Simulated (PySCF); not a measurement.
Gas-phase reaction: TeF₄ + 2 F ⇌ TeF₆

Computed with PySCF (xtb for GFN2) and rigid-rotor harmonic-oscillator thermochemistry at 1 bar. † marks an energy on the PBE0/def2-TZVP geometry and frequencies; other levels use their own. MP2 and CCSD(T) freeze the core. Open shells (unrestricted): F (multiplicity 2, electronic degeneracy 6); the rest are closed-shell singlets. GFN2 has no spin-polarisation term. Spin-orbit splitting is ignored; it lowers the true energy and changes the entropy of F. Te: scalar-relativistic def2 core potential, no spin-orbit coupling. MP2 isn't extrapolated to the basis-set limit; its ΔH°(298 K) is -546.0 kJ in def2-SVP and -617.0 kJ in def2-TZVPP. CCSD(T) isn't extrapolated to the basis-set limit. The harmonic model lacks anharmonicity and excited electronic states, which grow with temperature; levels with a mode under 35 cm⁻¹ are left out. Warning, point group unlike the PBE0 one: TeF₄ (GFN2-xTB).

ΔH° and ΔS° at 298 K: CCSD(T)/def2-SVP† -483 kJ, -312 J/K; GFN2-xTB -557 kJ, -267 J/K; HF/def2-TZVP† -319 kJ, -312 J/K; M06-2X/def2-TZVP† -607 kJ, -312 J/K; MP2/def2-SVP† -546 kJ, -312 J/K; PBE/def2-TZVP† -593 kJ, -312 J/K.

Task: With the heat capacities included, give log10 K (1 bar) at 800, 1000, 1400, 1600, 1800 K from CCSD(T)/def2-SVP†, GFN2-xTB, HF/def2-TZVP†, M06-2X/def2-TZVP†, MP2/def2-SVP†, PBE/def2-TZVP†.

Result: 
```tsv
T (K)	CCSD(T)/def2-SVP†	GFN2-xTB	HF/def2-TZVP†	M06-2X/def2-TZVP†	MP2/def2-SVP†	PBE/def2-TZVP†
800	15.2	22.5	4.5	23.2	19.3	22.4
1000	8.9	15.3	0.3	15.3	12.2	14.6
1400	1.7	7.1	-4.4	6.3	4.1	5.8
1600	-0.5	4.5	-5.9	3.5	1.5	3.1
1800	-2.3	2.5	-7.0	1.3	-0.4	0.9
```
